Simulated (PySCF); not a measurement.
Gas-phase reaction: 2 SiH + C6H6 + 6 H2 = 2 (CH3)3SiH

Energies from PySCF, thermal terms from the rigid-rotor harmonic-oscillator model, ideal gas at 1 bar. † marks an energy on the PBE0/def2-TZVP geometry and frequencies; other levels use their own. MP2 freezes the core. 6-31G* has spherical d functions here. Open shells (unrestricted): SiH (multiplicity 2); the rest are closed-shell singlets. Spin-orbit splitting is ignored; it lowers the true energy and changes the entropy of SiH. B3LYP is the form with VWN-RPA correlation. MP2 isn't extrapolated to the basis-set limit.

```tsv
level	ΔH°(298 K), kJ
B3LYP/def2-TZVP†	-1054
HF/6-31G*	…
MP2/def2-SVP†	…
PBE/def2-TZVP†	-1097
PBE0/def2-SVP†	…
ωB97M-V/def2-TZVP†	-1152
ωB97X-V/def2-TZVP†	-1188
```

### Question
Fill in the missing entries.

### Answer

- HF/6-31G*, ΔH°(298 K), kJ: -1027
- MP2/def2-SVP†, ΔH°(298 K), kJ: -1089
- PBE0/def2-SVP†, ΔH°(298 K), kJ: -1170
